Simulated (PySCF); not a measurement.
Computed with PBE0-D3(BJ)/def2-TZVP // PBE0-D3(BJ)/def2-SVP (PySCF 2.14.0). All species are isolated molecules in the gas phase. One relaxed conformer stands for a flexible species; it need not be the lowest. Delta-SCF ions had no search for a lower state. 

Reference species (SMILES): `[Br][Ge]([Br])([Br])[O]C` (C–O–Ge–Br torsion 60°) (neutral, multiplicity 1).

The LUMO comes out as -2.26 eV, the vertical ionisation energy (Delta-SCF) comes out as 10.37 eV and the S1 oscillator strength comes out as 0.000. The HOMO is -8.63 eV.

Changed species: `[Br][Ge]([Br])([Br])[Br]` (0 of 4 Br replaced by OCH3; the reference has 1 of 4 Br replaced by OCH3).

Predict the effect on the LUMO, vertical ionisation energy (Delta-SCF), S1 oscillator strength and HOMO.

the LUMO falls by 0.64 eV, to -2.90 eV; the vertical ionisation energy (Delta-SCF) rises by 0.19 eV, to 10.56 eV; the S1 oscillator strength hardly moves; the HOMO drops by 0.17 eV, to -8.80 eV.
